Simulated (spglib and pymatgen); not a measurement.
```yaml
crystal:
  lattice:
    - [3.08018, -5.33840, 0.00000]
    - [3.08018, 5.33840, 0.00000]
    - [-2.04753, 0.00000, 6.62304]
  atoms:
    - { symbol: Ni, position: [0.33335, 0.66665, 0.00000] }
    - { symbol: Ni, position: [0.66665, 0.33335, 0.00000] }
    - { symbol: P, position: [0.94359, 0.94359, 0.83080] }
    - { symbol: P, position: [0.05641, 0.05641, 0.16920] }
    - { symbol: Se, position: [0.28155, 0.28155, 0.76885] }
    - { symbol: Se, position: [0.71845, 0.71845, 0.23115] }
    - { symbol: Se, position: [0.92276, 0.56446, 0.76895] }
    - { symbol: Se, position: [0.07724, 0.43554, 0.23105] }
    - { symbol: Se, position: [0.43554, 0.07724, 0.23105] }
    - { symbol: Se, position: [0.56446, 0.92276, 0.76895] }
```

Task: Give the reciprocal lattice vectors (with 2π) and the volume of the Brillouin zone.

Result: rows in 1/Å:
```
 1.0199  -0.5885   0.3153
 1.0199   0.5885   0.3153
 0.0000   0.0000   0.9487
```

Zone volume 1.139 Å⁻³.

Task: Reduce the Γ-centred 7×7×5 Monkhorst–Pack mesh by symmetry and time reversal: how many points are left?

Result: 72 of 245.

Structure: Materials Project mp-1079754, relaxed with DFT. Analysis: spglib and pymatgen, 0.01 Å.
